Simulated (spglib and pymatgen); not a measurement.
```
CELL_PARAMETERS angstrom
      5.54415     0.00000     0.00000
      0.00000     7.56499     0.00000
      0.00000     0.00000     5.25594
ATOMIC_POSITIONS crystal
  Tb 0.56702 0.25000 0.51827
  Tb 0.43298 0.75000 0.48173
  Tb 0.93298 0.75000 0.01827
  Tb 0.06702 0.25000 0.98173
  Cr 0.00000 0.00000 0.50000
  Cr 0.50000 0.00000 0.00000
  Cr 0.50000 0.50000 0.00000
  Cr 0.00000 0.50000 0.50000
  O  0.96576 0.25000 0.39433
  O  0.03424 0.75000 0.60567
  O  0.53424 0.75000 0.89433
  O  0.46576 0.25000 0.10567
  O  0.80144 0.05430 0.80579
  O  0.19856 0.94570 0.19421
  O  0.69856 0.94570 0.30579
  O  0.30144 0.05430 0.69421
  O  0.30144 0.44570 0.69421
  O  0.69856 0.55430 0.30579
  O  0.19856 0.55430 0.19421
  O  0.80144 0.44570 0.80579
```

Problem. Convert this structure to an XYZ file.

Solution. 
```xyz
20
Lattice="5.5442 0.0000 0.0000 0.0000 7.5650 0.0000 0.0000 0.0000 5.2559" Properties=species:S:1:pos:R:3 pbc="T T T"
Tb     3.1436     1.8912     2.7240
Tb     2.4005     5.6737     2.5319
Tb     5.1726     5.6737     0.0960
Tb     0.3716     1.8912     5.1599
Cr     0.0000     0.0000     2.6280
Cr     2.7721     0.0000     0.0000
Cr     2.7721     3.7825     0.0000
Cr     0.0000     3.7825     2.6280
O      5.3543     1.8912     2.0726
O      0.1898     5.6737     3.1834
O      2.9619     5.6737     4.7005
O      2.5822     1.8912     0.5554
O      4.4433     0.4108     4.2352
O      1.1008     7.1542     1.0208
O      3.8729     7.1542     1.6072
O      1.6712     0.4108     3.6487
O      1.6712     3.3717     3.6487
O      3.8729     4.1933     1.6072
O      1.1008     4.1933     1.0208
O      4.4433     3.3717     4.2352
```

Coordinates from mp-756124 of the Materials Project (computed, not measured). (spglib and pymatgen; tolerance 0.01 Å.)
